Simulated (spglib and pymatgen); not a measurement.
## EuCuBi: one structure

This cell was written in a non-standard basis with a shifted origin.

```
EuCuBi
1.0
   -7.00208     4.04265     8.58726
    2.33403    -4.04265     8.58726
    4.66805     0.00000     0.00000
Bi Cu Eu
4 4 4
Direct
  0.12214   0.69016   0.12812
  0.03881   0.27350   0.71146
  0.53881   0.77350   0.21146
  0.62214   0.19016   0.62812
  0.37214   0.94016   0.37812
  0.78881   0.02350   0.46146
  0.28881   0.52350   0.96146
  0.87214   0.44016   0.87812
  0.58047   0.48183   0.91979
  0.33047   0.23183   0.66979
  0.08047   0.98183   0.41979
  0.83047   0.73183   0.16979
```

Problem. What is the symmetry of this crystal? Give space group, standard cell and sites.

Solution. Hexagonal, point group 6/mmm, Pearson symbol hP6; the primitive cell holds 6 atoms. Sites, in one of the equivalent choices of origin:

Space group P6₃/mmc (No. 194); a = 4.6681 Å, b = 4.6681 Å, c = 8.5873 Å, α = 90.00°, β = 90.00°, γ = 120.00°

| atom | site | symmetry | x | y | z |
|---|---|---|---|---|---|
| Eu | 2a | -3m. | 0.0000 | 0.0000 | 0.0000 |
| Cu | 2d | -6m2 | 0.6667 | 0.3333 | 0.2500 |
| Bi | 2c | -6m2 | 0.3333 | 0.6667 | 0.2500 |

Structure: Materials Project mp-635456, relaxed with DFT. Worked out with spglib and pymatgen to 0.01 Å.
